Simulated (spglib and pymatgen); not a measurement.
Lu₂ZnS₄ in Pnma

Space group Pnma (No. 62); a = 13.200 Å, b = 7.673 Å, c = 6.222 Å, α = β = γ = 90.00°

| atom | site | symmetry | x | y | z |
|---|---|---|---|---|---|
| Lu | 4a | -1 | 0.0000 | 0.0000 | 0.0000 |
| Lu | 4c | .m. | 0.2349 | 0.7500 | 0.4972 |
| Zn | 4c | .m. | 0.0918 | 0.2500 | 0.4130 |
| S | 8d | 1 | 0.1683 | 0.0102 | 0.2425 |
| S | 4c | .m. | 0.4284 | 0.2500 | 0.2450 |
| S | 4c | .m. | 0.0899 | 0.2500 | 0.7781 |

In the conventional cell, repeated periodically, the Lu atom at (0.0000, 0.0000, 0.0000) of the first cell is replaced by Sc; no atom relaxes.

**Question.** Which space group has the crystal after this change?

**Answer.** Triclinic, point group -1 (order 2, from 8), Pearson symbol aP28. Geometry alone; nothing is said of energy. Sites in one of the equivalent settings:

Space group P-1 (No. 2); a = 6.2219 Å, b = 7.6731 Å, c = 13.1996 Å, α = β = γ = 90.00°

```csv
atom,site,symmetry,x,y,z
Lu,1h,-1,0.5000,0.5000,0.5000
Lu,1c,-1,0.0000,0.5000,0.0000
Sc,1a,-1,0.0000,0.0000,0.0000
Lu,1f,-1,0.5000,0.0000,0.5000
Lu,2i,1,0.0028,0.7500,0.7349
Lu,2i,1,0.4972,0.7500,0.2349
Zn,2i,1,0.4130,0.2500,0.0918
Zn,2i,1,0.0870,0.2500,0.5918
S,2i,1,0.2575,0.4898,0.6683
S,2i,1,0.2425,0.4898,0.1683
S,2i,1,0.2425,0.0102,0.1683
S,2i,1,0.2575,0.0102,0.6683
S,2i,1,0.2550,0.2500,0.9284
S,2i,1,0.2450,0.2500,0.4284
S,2i,1,0.7781,0.2500,0.0899
S,2i,1,0.2781,0.7500,0.4101
```

Coordinates from mp-18332 of the Materials Project (computed, not measured). Analysis: spglib and pymatgen, 0.01 Å.
